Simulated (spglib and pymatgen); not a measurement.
**Tm₃(FeGe)₄ in Immm**

Space group Immm (No. 71); a = 4.134 Å, b = 6.766 Å, c = 13.379 Å, α = β = γ = 90.00°

| atom | site | symmetry | x | y | z |
|---|---|---|---|---|---|
| Tm | 2d | mmm | 0.0000 | 0.5000 | 0.0000 |
| Tm | 4i | mm2 | 0.0000 | 0.0000 | 0.1269 |
| Fe | 8l | m.. | 0.0000 | 0.1817 | 0.3237 |
| Ge | 4j | mm2 | 0.0000 | 0.5000 | 0.2221 |
| Ge | 4h | m2m | 0.5000 | 0.1970 | 0.0000 |

How many optical modes are there at Γ, of which symmetry, and which show in IR and Raman spectra?

Point group mmm, 11 atoms in the primitive cell, 33 modes. Γ = 5Ag + 2B1g + 3B2g + 5B3g + Au + 6B1u + 6B2u + 5B3u. Acoustic: B1u + B2u + B3u. IR active: 5B1u + 5B2u + 4B3u. Raman active: 5Ag + 2B1g + 3B2g + 5B3g. Silent: Au. (Labels as in phonopy's character tables, standard setting.)

Structure: Materials Project mp-1095685, relaxed with DFT. (spglib and pymatgen; tolerance 0.01 Å.)
